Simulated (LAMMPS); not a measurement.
Size series of Cu (fcc), shape icosahedron, heated in steps.

All values are model results, not measurements: classical MD, pair style meam, file AlSiMgCuFe.meam; code LAMMPS.

```csv
atoms,energy above bulk (eV/atom)
55,0.707
147,0.500
561,0.314
```

Problem. Fit a straight line, y = a + b x^(-1/3), to these rows (x is the first column, y the second) and predict the run at x = 309.

Solution. Least squares gives a = -0.023453 and b = 2.774. At x = 309 the fit predicts 0.387 eV/atom. The run itself gave 0.386 eV/atom, so the fit is 0.22 % high.
